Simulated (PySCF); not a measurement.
Job for PySCF: R-HF/3-21G on C3H8 (SMILES CCC).

```python
from pyscf import gto, scf, dft, mp
from pyscf.data.elements import chemcore

mol = gto.M(
    atom='''
    C     0.21694369    1.27466675    3.53369598
    C     0.48705193   -0.22749651    3.55552451
    C    -0.79313534   -1.05595265    3.62417706
    H     1.14369221    1.84871441    3.47452249
    H    -0.40229331    1.54882262    2.67634780
    H    -0.31351103    1.58936286    4.43581051
    H     1.12576295   -0.47114072    4.40966298
    H     1.05680592   -0.50900212    2.66492471
    H    -0.57913496   -2.12650108    3.62906306
    H    -1.35996936   -0.82481251    4.52943896
    H    -1.44073819   -0.84765155    2.76925982
    ''',
    basis='3-21g',
    charge=0, spin=0, verbose=3, max_memory=1800)
mf = scf.RHF(mol)
mf.conv_tol = 1e-8
mf.max_cycle = 100
mf.kernel()
if not mf.converged:
    mf = mf.newton().run(mf.mo_coeff, mf.mo_occ)
```

Program output:

```
converged SCF energy = -117.612727605953
```

The run converged.

Cost: roughly 0.3 core-seconds.
